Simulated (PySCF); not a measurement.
Gas-phase reaction: 2 SnHCl + 6 Cl → 2 SnCl4 + H2

Computed with PySCF and rigid-rotor harmonic-oscillator thermochemistry at 1 bar. † marks an energy on the PBE0/def2-TZVP geometry and frequencies; other levels use their own. CCSD(T) freezes the core. Open shells (unrestricted): Cl (multiplicity 2, electronic degeneracy 6); the rest are closed-shell singlets. Spin-orbit splitting is ignored; it lowers the true energy and changes the entropy of Cl. Sn: scalar-relativistic def2 core potential, no spin-orbit coupling. SnHCl: computed as isolated molecules; such fragments, hydroxides, amides, oligomers or adducts are transient or little studied in the gas. CCSD(T) isn't extrapolated to the basis-set limit; its ΔH°(298 K) is -1590.1 kJ in def2-SVP and -1698.8 kJ in def2-TZVPP. The harmonic model lacks anharmonicity and excited electronic states, which grow with temperature; levels with a mode under 35 cm⁻¹ are left out. Soft modes under 120 cm⁻¹ make the harmonic entropy rough for SnCl4.

| level | ΔE electronic, kJ | ΔH°(298 K), kJ | ΔS°(298 K), J/K | ΔG°(800 K), kJ |
|---|---|---|---|---|
| CCSD(T)/def2-SVP† | -1604 | -1590 | -691 | -1042 |
| CCSD(T)/def2-TZVPP† | -1713 | -1699 | -691 | -1150 |
| HF/def2-TZVP† | -1299 | -1285 | -691 | -736 |
| M06-2X/def2-TZVP† | -1840 | -1826 | -691 | -1278 |
| PBE/def2-SVP | -1760 | -1746 | -684 | -1203 |
| PBE0/def2-TZVP | -1758 | -1744 | -691 | -1195 |
| r2SCAN/def2-TZVP† | -1805 | -1791 | -691 | -1242 |
| ωB97M-V/def2-TZVP† | -1795 | -1780 | -691 | -1232 |
| ωB97X-V/def2-TZVP† | -1793 | -1779 | -691 | -1231 |
ΔH° is lowest at M06-2X/def2-TZVP† and highest at HF/def2-TZVP†. No reference value is set beside these.
